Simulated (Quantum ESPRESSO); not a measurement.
# Dipole at the next field: 2H-VOSe, 1 layer

**Set-up.** Quantum ESPRESSO 7.5, PBE, GBRV ultrasoft; sawtooth field along the normal with dipole correction, ions clamped, threshold 1e-9 Ry; cell area 7.966 Å².

| field (V/Å) | dipole (e Å a cell) |
| --- | --- |
| 0 | −0.04788 |
| 0.1 | −0.02838 |
| 0.2 | −0.00885 |

**Question.** What is the dipole at −0.2 V/Å, and what electrostatic thickness 4πα/A follows from the rows?

**Fit.** The slope is (−0.00885 − (−0.04788))/0.2 = 0.1951 e Å²/V, so 4πα/A = 180.95 × 0.1951/7.966 = 4.43 Å. Linear response gives p = −0.04788 + 0.1951 × (−0.2) = −0.08691 e Å; a parabola through the three rows gives −0.08679.

**Check.** p = −0.08694 e Å. The line misses by 0.1 % of the induced dipole and the parabola by 0.4 %. The response is linear over this range.

**Limits.** Electrons alone respond; local and semilocal functionals tend to overscreen.

Measured cost of this study's runs, whether or not they are used above (Quantum ESPRESSO's pw.x, SCF, PBE, spin-polarised, VSeO, 3 atoms, k-mesh 12×12×1, cutoff 40 Ry): 4 runs, 41 to 62 s each, on 4 MPI ranks of Arm Neoverse V2, shared host.
